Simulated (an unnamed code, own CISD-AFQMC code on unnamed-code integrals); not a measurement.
HFSi, SMILES `F[SiH]` (excited triplet) (charge 0, multiplicity 3). This triplet is an excited state, 1.66 eV above the relaxed singlet at the level composite: frozen-core CCSD(T) with HF/cc-pV5Z and the correlation energy extrapolated as X^-3 from cc-pVQZ and cc-pV5Z, plus phaseless AFQMC minus CCSD(T) in cc-pVTZ // PBE0-D3(BJ)/def2-TZVP (unnamed code), with a statistical error of ±0.01 eV.

Cartesian coordinates (Å):
```xyz
3

F      1.3316    -0.2340     0.0000
Si    -0.0647     0.5598     0.0000
H     -1.2670    -0.3259     0.0000
```
Charge 0, spin multiplicity 3.

Frozen-core energies in cc-pVDZ from the unnamed code at a geometry from PBE0-D3(BJ)/def2-TZVP; the HF reference has <S^2> = 2.00 and the T1 diagnostic is 0.018.

```json
[
 {"level": "HF", "energy (Ha)": "-388.91139"},
 {"level": "MP2", "energy (Ha)": "-389.16176"},
 {"level": "CCSD", "energy (Ha)": "-389.17717"}
]
```

### Question
Estimate the energies of CCSD(T), CCSDT, CCSDT(Q), phaseless AFQMC, CISD trial (own CISD-AFQMC code on the unnamed code integrals; ±0.27 mHa) and CCSDTQ, and give each level's difference from CCSDTQ.

### Answer

```csv
level,energy (Ha),difference from CCSDTQ (mHa)
MP2,-389.16176,21.26
CCSD,-389.17717,5.85
CCSD(T),-389.18193,1.10
CCSDT,-389.18255,0.47
CCSDT(Q),-389.18307,-0.05
"phaseless AFQMC, CISD trial (own CISD-AFQMC code on the unnamed code integrals; ±0.27 mHa)",-389.18255,0.48
CCSDTQ,-389.18302,0.00
```
